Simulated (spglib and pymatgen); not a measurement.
**Pr(In$_{2}$Au)$_{2}$ in Pnma**

Space group Pnma (No. 62); a = 18.9618 Å, b = 4.7365 Å, c = 7.5079 Å, α = 90.00°, β = 90.00°, γ = 90.00°

```json
[
 {"atom": "Pr", "site": "4c", "symmetry": ".m.", "x": "0.1417", "y": "0.7500", "z": "0.0262"},
 {"atom": "In", "site": "4c", "symmetry": ".m.", "x": "0.1883", "y": "0.2500", "z": "0.7344"},
 {"atom": "In", "site": "4c", "symmetry": ".m.", "x": "0.0687", "y": "0.7500", "z": "0.4915"},
 {"atom": "In", "site": "4c", "symmetry": ".m.", "x": "0.1849", "y": "0.2500", "z": "0.3256"},
 {"atom": "In", "site": "4c", "symmetry": ".m.", "x": "0.0352", "y": "0.2500", "z": "0.8507"},
 {"atom": "Au", "site": "4c", "symmetry": ".m.", "x": "0.0395", "y": "0.2500", "z": "0.2426"},
 {"atom": "Au", "site": "4c", "symmetry": ".m.", "x": "0.2810", "y": "0.2500", "z": "0.0327"}
]
```

Q: How many optical modes are there at Γ, of which symmetry, and which show in IR and Raman spectra?

A: Point group mmm, 28 atoms in the primitive cell, 84 modes. Γ = 14Ag + 7B1g + 14B2g + 7B3g + 7Au + 14B1u + 7B2u + 14B3u. Acoustic: B1u + B2u + B3u. IR active: 13B1u + 6B2u + 13B3u. Raman active: 14Ag + 7B1g + 14B2g + 7B3g. Silent: 7Au. (Labels as in phonopy's character tables, standard setting.)

The structure is the DFT-relaxed one (GGA, GGA+U or r2SCAN) of Materials Project entry mp-607514. Analysis: spglib and pymatgen, 0.01 Å.
